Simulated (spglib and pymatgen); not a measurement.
Simulated powder pattern, Cu Kα1, λ = 1.54056 Å (kinematic, ideal powder, no thermal factors, no anomalous dispersion; the 14 strongest lines at most, above 1 %, up to 2θ = 90°):

```json
[
 {"2θ (°)": "28.81", "I/Imax (%)": "100"},
 {"2θ (°)": "32.19", "I/Imax (%)": "98"},
 {"2θ (°)": "38.42", "I/Imax (%)": "7.6"},
 {"2θ (°)": "41.52", "I/Imax (%)": "8.6"},
 {"2θ (°)": "43.73", "I/Imax (%)": "47"},
 {"2θ (°)": "48.81", "I/Imax (%)": "30"},
 {"2θ (°)": "55.33", "I/Imax (%)": "31"},
 {"2θ (°)": "57.39", "I/Imax (%)": "18"},
 {"2θ (°)": "59.67", "I/Imax (%)": "12"},
 {"2θ (°)": "67.34", "I/Imax (%)": "17"},
 {"2θ (°)": "69.44", "I/Imax (%)": "20"},
 {"2θ (°)": "74.84", "I/Imax (%)": "13"},
 {"2θ (°)": "78.85", "I/Imax (%)": "14"},
 {"2θ (°)": "87.48", "I/Imax (%)": "11"}
]
```

### Question
Pick the candidate that matches the pattern.
(A) Sr4Bi2O, I4mm (No. 107), a = b = 5.0300 Å, c = 17.6522 Å, α = β = γ = 90.00°
(B) SrTiO3, Pm-3m (No. 221), a = b = c = 3.9127 Å, α = β = γ = 90.00°
(C) Sr3Cr2O8, R-3m, hexagonal axes (No. 166), a = b = 5.5577 Å, c = 20.2222 Å, α = β = 90.00°, γ = 120.00°
(D) SrCrF6, R-3m, hexagonal axes (No. 166), a = b = 7.1067 Å, c = 6.8185 Å, α = β = 90.00°, γ = 120.00°

### Answer
C, Sr3Cr2O8, R-3m, hexagonal axes (No. 166), a = b = 5.5577 Å, c = 20.2222 Å, α = β = 90.00°, γ = 120.00°

Other candidates: SrTiO3, DFT-relaxed, Materials Project mp-5229; SrCrF6, DFT-relaxed, Materials Project mp-554332; Sr4Bi2O, DFT-relaxed, Materials Project mp-1218382.

Coordinates from mp-18833 of the Materials Project (computed, not measured). Analysis: spglib and pymatgen, 0.01 Å.
